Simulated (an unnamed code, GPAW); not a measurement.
# Dielectric function and optical constants of V2SeS (model structure), part 2 of 3

Aim: the dielectric function of V2SeS (model structure), and the optical constants that follow from it. The structure is a model built here, which may or may not match a known phase. It was built so: 1 of the 2 Se atoms of the cell replaced by S in the P6_3/mmc structure of VSe. The cell is first relaxed with the unnamed code.

GPAW 26.7.0; DFT, PBE, plane-wave PAW (GPAW data sets), scalar-relativistic, RPA, optical limit.

So far: The structure; Relaxation.

### 3. Ground state

The self-consistent density comes first; it also tells whether there is a gap, which decides the occupations and the need for a Drude term.

This step: DFT, PBE, plane-wave PAW (GPAW data sets), scalar-relativistic, ground state (GPAW 26.7.0).

File gs.py:

```python
from ase import Atoms
from ase.dft.bandgap import bandgap
from gpaw import GPAW, PW, FermiDirac

atoms = Atoms(['Se', 'V', 'V', 'S'],
              cell=[[3.566534004897, -0.000000002972, 0.000000000000],
                    [-1.783266999875, 3.088709053188, 0.000000000000],
                    [0.000000000000, 0.000000000000, 5.867756781500]],
              scaled_positions=[[0.333333333333, 0.666666666667, 0.250000000000],
                                [0.000000000000, 0.000000000000, 0.523278626600],
                                [0.000000000000, 0.000000000000, 0.976721373400],
                                [0.666666666667, 0.333333333333, 0.750000000000]],
              pbc=[True, True, True])
atoms.set_initial_magnetic_moments([0.0, 2.0, 2.0, 0.0])
atoms.calc = GPAW(mode=PW(450), xc='PBE', kpts={'size': (7, 7, 4), 'gamma': True},
                  occupations=FermiDirac(0.05), maxiter=150, txt='gs.txt')
print('energy (eV)', atoms.get_potential_energy())
print('Fermi level (eV)', atoms.calc.get_fermi_level())
print('valence electrons', atoms.calc.get_number_of_electrons())
print('gap (eV)', bandgap(atoms.calc, output=None)[0])
print('direct gap (eV)', bandgap(atoms.calc, direct=True, output=None)[0])
print('moments', atoms.get_magnetic_moments().round(3).tolist())
atoms.calc.write('gs.gpw')
```

Command:

```bash
$ OMP_NUM_THREADS=1 python gs.py
```

Numbers of over 12 decimals in the logs are rounded to 6 here.

The log of the run:

```text
__  _  _
 | _ |_)|_||  |
 |__||  | ||/\| - 26.7.0

Versions:
  Python: 3.12.14
  ASE:    3.29.0
  Numpy:  2.5.5
  Scipy:  1.18.1
  Libxc:  7.0.0

Input parameters:
  mode=PW(ecut=450.000000),
  kpts=MonkhorstPack(size=(7, 7, 4), gamma=True),
  maxiter=150,
  occupations=Occupations(name='fermi-dirac', width=0.05, fixmagmom=False),
  xc=XC(name='PBE')

Diagonalizing LCAO Hamiltonian
Converting LCAO to pw mode

       V
            S

       V
         Se

Atoms  # Å, Bohr magnetons
|   | symbol |        x |        y |        z |    initial magnetic moments |
| 0 |     Se | 0.000000 | 2.059139 | 1.466939 | ( 0.0000,  0.0000,  0.0000) |
| 1 |      V | 0.000000 | 0.000000 | 3.070472 | ( 0.0000,  0.0000,  2.0000) |
| 2 |      V | 0.000000 | 0.000000 | 5.731163 | ( 0.0000,  0.0000,  2.0000) |
| 3 |      S | 1.783267 | 1.029570 | 4.400818 | ( 0.0000,  0.0000,  0.0000) |

Unit cell  # Å
| periodic |         x |         y |        z |  lengths |     angles |
|      yes |  3.566534 | -0.000000 | 0.000000 | 3.566534 |  90.000000 |
|      yes | -1.783267 |  3.088709 | 0.000000 | 3.566534 |  90.000000 |
|      yes |  0.000000 |  0.000000 | 5.867757 | 5.867757 | 120.000000 |

Number of symmetries: 6
Symmetry operations  # r_c * U_cc + t_c -> r_c
|   | kind |            matrix            |
| 0 |  σ   |  1, 1, 0,  0,-1, 0,  0, 0, 1 |
| 1 |  E   |  1, 0, 0,  0, 1, 0,  0, 0, 1 |
| 2 |  C3  |  0, 1, 0, -1,-1, 0,  0, 0, 1 |
| 3 |  σ   |  0,-1, 0, -1, 0, 0,  0, 0, 1 |
| 4 |  σ   | -1, 0, 0,  1, 1, 0,  0, 0, 1 |
| 5 |  C3  | -1,-1, 0,  1, 0, 0,  0, 0, 1 |

BZ-sampling:
  Number of BZ points: 196
  Number of IBZ points: 28

  Monkhorst-Pack size: [7, 7, 4]
  Monkhorst-Pack shift: [0.0, 0.0, 0.125]

K-points  # in reciprocal-cell coordinates
|     |                                coordinates |     weight |
|   0 | (  0.00000000,   0.00000000,   0.00000000) | 0.00510204 |
|   1 | (  0.00000000,   0.00000000,   0.25000000) | 0.01020408 |
|   2 | (  0.00000000,   0.00000000,   0.50000000) | 0.00510204 |
|   3 | (  0.14285714,   0.00000000,  -0.25000000) | 0.03061224 |
|   4 | (  0.14285714,   0.00000000,   0.00000000) | 0.03061224 |
|   5 | (  0.14285714,   0.00000000,   0.25000000) | 0.03061224 |
|   6 | (  0.14285714,   0.00000000,   0.50000000) | 0.03061224 |
|   7 | (  0.28571429,  -0.14285714,   0.00000000) | 0.03061224 |
|   8 | (  0.28571429,  -0.14285714,   0.25000000) | 0.06122449 |
|   9 | (  0.28571429,  -0.14285714,   0.50000000) | 0.03061224 |
| ... |                                            |            |
|  27 | (  0.42857143,   0.42857143,   0.50000000) | 0.03061224 |

Plane wave coefficients: 1414
Cutoff: 450.000000 eV

Spin-components: 2 (collinear spins)
Bands:           30
Projectors:      22
Spin-degeneracy: 1
Datatype:        complex128

Parallelization:
  kpt:    1
  domain: 1
  band:   1

Density:
  Valence electrons: 38.0
  Components: 2
  Grid points: [18 18 30]
  Charge: 0.0  # |e|

Potential:
  Grid points: [18 18 30]

species:
  Se:
    name:    Selenium
    id:
    Z:       34.0
    valence: 6
    core:    28
    charge:  0.0  # [|e|]
    compensation charges:
      type: gauss
      rc: 0.27  # [Å]
      lmax: 2
    cutoffs:
      filter: 1.77  # [Å]
      core: 2.67  # [Å]
    projectors
    | kind |    occ | energy [eV] | rcut [Å] |
    |   4s |  2.000 |     -17.277 |    0.847 |
    |   4p |  4.000 |      -6.512 |    1.005 |
    |    s |        |       9.935 |    0.847 |
    |    p |        |      20.699 |    1.005 |
    |    d |        |       0.000 |    0.847 |

    Using partial waves for Se as LCAO basis

  V:
    name:    Vanadium
    id:
    Z:       23.0
    valence: 13
    core:    10
    charge:  0.0  # [|e|]
    compensation charges:
      type: gauss
      rc: 0.37  # [Å]
      lmax: 2
    cutoffs:
      filter: 2.14  # [Å]
      core: 0.96  # [Å]
    projectors
    | kind |    occ | energy [eV] | rcut [Å] |
    |   3s |  2.000 |     -70.222 |    1.254 |
    |   4s |  2.000 |      -4.702 |    1.254 |
    |   3p |  6.000 |     -44.043 |    1.281 |
    |   4p |  0.000 |      -1.444 |    1.281 |
    |   3d |  3.000 |      -5.164 |    1.169 |
    |    d |        |      22.047 |    1.169 |

    Using partial waves for V as LCAO basis

  S:
    name:    Sulfur
    id:
    Z:       16.0
    valence: 6
    core:    10
    charge:  0.0  # [|e|]
    compensation charges:
      type: gauss
      rc: 0.24  # [Å]
      lmax: 2
    cutoffs:
      filter: 1.77  # [Å]
      core: 1.66  # [Å]
    projectors
    | kind |    occ | energy [eV] | rcut [Å] |
    |   3s |  2.000 |     -17.254 |    0.974 |
    |   3p |  4.000 |      -7.008 |    0.979 |
    |    s |        |       9.957 |    0.974 |
    |    p |        |      20.203 |    0.979 |
    |    d |        |       0.000 |    0.900 |

    Using partial waves for S as LCAO basis

Reference energy: -128602.143152  # eV

eigensolver:
  PPCG
  Converge bands: occupied
  niter=2

density mixing:
  MSR1-Mixer
  Pratt-step length: 0.05
  Maximum mixing coefficient: 0.75
  Old densities: 10
  SVD Regularization: 0.005
  Good broyden scale: 1.0
  Trust region scale: 1.0
  Backstep threshold: 4.0
  History deletion threshold: 6.0
  Fourier metric: weight=20.0, sigma=0.015

occupation numbers:
  Fermi-Dirac:
    width: 0.0500  # eV

poisson solver:
  ecut: 3600.000000  # eV

xc functional:
  name: PBE with 2 nearest neighbor stencil

convergence criteria:
- Maximum [total energy] change in last 3 cyles: 0.0005 eV / valence electron
- Maximum integral of absolute [dens]ity change: 0.0001 electrons / valence electron
- Maximum integral of absolute [eigenst]ate change: 4e-08 eV^2 / valence electron
maximum number of iterations: 150

SCF iterations
|iter     |      energy | eigst |  dens |  magmom |
|iter:   1||  -26.993860 | +0.54 |       |  +4.0058|
|iter:   2||  -27.015449 | -1.31 | -1.24 |  +3.9943|
|iter:   3||  -27.072751 | -1.77 | -1.27 |  +3.8140|
|iter:   4||  -27.082291 | -2.11 | -1.53 |  +3.8142|
|iter:   5||  -27.105016 | -2.57 | -1.88 |  +3.8214|
|iter:   6||  -27.114987 | -3.28 | -2.19 |  +3.8836|
|iter:   7||  -27.121987c| -3.64 | -2.46 |  +3.9223|
|iter:   8||  -27.117954c| -4.09 | -2.09 |  +3.9284|
|iter:   9||  -27.118804c| -4.27 | -2.77 |  +3.9723|
|iter:  10||  -27.119024c| -4.71 | -3.09 |  +4.0076|
|iter:  11||  -27.119041c| -5.80 | -3.45 |  +4.0081|
|iter:  12||  -27.119058c| -6.56 | -3.81 |  +4.0122|
|iter:  13||  -27.119055c| -7.32 | -4.42c|  +4.0116|
|iter:  14||  -27.119055c| -7.76c| -4.77c|  +4.0116|

Converged in 14 steps
Energy contributions relative to reference atoms: (reference = -128602.143152)

Energy contributions:
  Kinetic:          16.467114
  Coulomb:         -13.182722
  Zero:              0.184577
  External:          0.000000
  Xc:              -30.576658
  Entropy:          -0.022735
  Spinorbit:         0.000000
  ----------------------------
  Free energy:     -27.130423
  Extrapolated:    -27.119055

dipole moment: (-8.985554, -14.325002, 11.599445)  # |e|*Ang

Total magnetic moment: (0.000000, 0.000000, 4.011608)

Local magnetic moments
|        x |        y |         z |
| 0.000000 | 0.000000 | -0.031862 |  # Se   0
| 0.000000 | 0.000000 |  1.721067 |  # V    1
| 0.000000 | 0.000000 |  1.721039 |  # V    2
| 0.000000 | 0.000000 | -0.026920 |  # S    3

Fermi level: 9.573
Eigenvalues  # (at kpt = [0.000, 0.000, 0.000])
| band index |      eig [eV] | occ [0-1] |      eig [eV] | occ [0-1] |
|          0 |       -55.579 |     1.000 |       -53.820 |     1.000 |
|        ... |               |           |               |           |
|         12 |         4.624 |     1.000 |         5.011 |     1.000 |
|         13 |         7.030 |     1.000 |         7.424 |     1.000 |
|         14 |         7.399 |     1.000 |         7.777 |     1.000 |
|         15 |         7.722 |     1.000 |         7.777 |     1.000 |
|         16 |         7.723 |     1.000 |         8.103 |     1.000 |
|         17 |         7.859 |     1.000 |         9.555 |     0.586 |
|         18 |         7.859 |     1.000 |         9.555 |     0.586 |
|         19 |         8.254 |     1.000 |         9.676 |     0.112 |
|         20 |         8.254 |     1.000 |         9.676 |     0.112 |
|         21 |         9.693 |     0.083 |        11.495 |     0.000 |
|         22 |         9.695 |     0.080 |        11.495 |     0.000 |
|         23 |        11.141 |     0.000 |        12.495 |     0.000 |
|         24 |        12.404 |     0.000 |        12.801 |     0.000 |
|         25 |        12.645 |     0.000 |        13.488 |     0.000 |
|         26 |        12.645 |     0.000 |        13.649 |     0.000 |
|         27 |        12.993 |     0.000 |        13.649 |     0.000 |
|        ... |               |           |               |           |
|         29 |        16.061 |     0.000 |        16.542 |     0.000 |

No gap
No difference between direct/indirect transitions

--- standard output ---
energy (eV) -27.119055
Fermi level (eV) 9.572627
valence electrons 38.0
gap (eV) 0.0
direct gap (eV) 0.0
moments [-0.032, 1.721, 1.721, -0.027]
```

Numbers from this step:

- energy: -27.12 eV
- Fermi energy: 9.573 eV
- electrons: 38
- site moments: -0.032, 1.721, 1.721, -0.027 μB

There are states at the Fermi level within the smearing, so the occupations stay smeared and the carriers get a Drude term.

### 4. Bands for the response

At the fixed density, many empty bands are solved on the mesh of the response, since the spectrum sums over them.

This step: DFT, PBE, plane-wave PAW (GPAW data sets), scalar-relativistic, bands at fixed density (GPAW 26.7.0).

File nscf.py:

```python
from ase.dft.bandgap import bandgap
from gpaw import GPAW, FermiDirac

calc = GPAW('gs.gpw').fixed_density(kpts={'size': (12, 12, 6), 'gamma': True}, nbands=57, convergence={'bands': 51},
                                    occupations=FermiDirac(0.05), txt='nscf.txt')
print('gap (eV)', bandgap(calc, output=None)[0])
print('direct gap (eV)', bandgap(calc, direct=True, output=None)[0])
print('top band over the Fermi level (eV)', min(calc.get_eigenvalues(kpt=k)[50] for k in range(len(calc.get_ibz_k_points()))) - calc.get_fermi_level())
calc.write('full.gpw', mode='all')
```

Command:

```bash
$ OMP_NUM_THREADS=1 python nscf.py
```

The log of the run:

```text
Diagonalizing LCAO Hamiltonian
Converting LCAO to pw mode
convergence criteria:
- Maximum integral of absolute [eigenst]ate change: 4e-08 eV^2 / valence electron
maximum number of iterations: 150

SCF iterations
|iter     |      energy | eigst |  dens |  magmom |
|iter:   1||             | +3.04 |       |  +4.0116|
|iter:   2||             | +2.01 |       |  +4.0116|
|iter:   3||             | +0.99 |       |  +4.0116|
|iter:   4||             | -0.16 |       |  +4.0116|
|iter:   5||             | -1.02 |       |  +4.0116|
|iter:   6||             | -1.95 |       |  +4.0116|
|iter:   7||             | -2.78 |       |  +4.0116|
|iter:   8||             | -3.70 |       |  +4.0116|
|iter:   9||             | -4.52 |       |  +4.0116|
|iter:  10||             | -5.40 |       |  +4.0116|
|iter:  11||             | -6.20 |       |  +4.0116|
|iter:  12||             | -6.98 |       |  +4.0116|
|iter:  13||             | -7.57c|       |  +4.0116|
SCF steps: 13
  __  _  _
 | _ |_)|_||  |
 |__||  | ||/\| - 26.7.0

Versions:
  Python: 3.12.14
  ASE:    3.29.0
  Numpy:  2.5.5
  Scipy:  1.18.1
  Libxc:  7.0.0

Input parameters:
  mode=PW(ecut=450.000000),
  convergence={'bands': 51},
  gpts=array([18, 18, 30]),
  kpts=MonkhorstPack(size=(12, 12, 6), gamma=True),
  maxiter=150,
  nbands=57,
  occupations=Occupations(name='fermi-dirac', width=0.05, fixmagmom=False),
  parallel={},
  xc=XC(name='PBE')

--- standard output ---
gap (eV) 0.0
direct gap (eV) 0.0
top band over the Fermi level (eV) 23.215839
```

(Continued in part 3 of 3.)

[Machine, clock and banner lines and Python warnings are left out of the logs.]

[Logs are printed without paths, hosts, clocks, repeated set-up lines and the standing remarks that a program may print on its own settings, such as how far it seeks lower states.]

[Hosts, paths, dates, database ids (printed as entryN), source tags and the programs' standing remarks are cut or masked in the printed files.]
